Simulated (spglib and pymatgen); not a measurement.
Space group P-1 (No. 2); a = 6.591 Å, b = 7.668 Å, c = 9.910 Å, α = 78.90°, β = 89.76°, γ = 89.92°

| atom | site | symmetry | x | y | z |
|---|---|---|---|---|---|
| Ta | 2i | 1 | 0.0868 | 0.2967 | 0.8123 |
| Ta | 2i | 1 | 0.9093 | 0.2023 | 0.1905 |
| Bi | 2i | 1 | 0.2408 | 0.6275 | 0.4791 |
| Bi | 2i | 1 | 0.2480 | 0.1280 | 0.4788 |
| Bi | 2i | 1 | 0.5646 | 0.0472 | 0.8182 |
| Bi | 2i | 1 | 0.3842 | 0.4552 | 0.1672 |
| O | 2i | 1 | 0.2172 | 0.7294 | 0.2381 |
| O | 2i | 1 | 0.6290 | 0.6595 | 0.1669 |
| O | 2i | 1 | 0.6283 | 0.2572 | 0.1512 |
| O | 2i | 1 | 0.8879 | 0.1684 | 0.3966 |
| O | 2i | 1 | 0.2141 | 0.1485 | 0.2366 |
| O | 2i | 1 | 0.0918 | 0.3624 | 0.5983 |
| O | 2i | 1 | 0.0203 | 0.5471 | 0.8122 |
| O | 2i | 1 | 0.0025 | 0.2176 | 0.9997 |
| O | 2i | 1 | 0.4090 | 0.3921 | 0.3833 |
| O | 2i | 1 | 0.1637 | 0.0534 | 0.7878 |
| O | 2i | 1 | 0.5431 | 0.0923 | 0.6036 |

### Question
How many optical modes are there at Γ, of which symmetry, and which show in IR and Raman spectra?

### Answer
Point group -1, 34 atoms in the primitive cell, 102 modes. Γ = 51Ag + 51Au. Acoustic: 3Au. IR active: 48Au. Raman active: 51Ag. Silent: none. (Labels as in phonopy's character tables, standard setting.)

The structure is the DFT-relaxed one (GGA, GGA+U or r2SCAN) of Materials Project entry mp-29680. (spglib and pymatgen; tolerance 0.01 Å.)
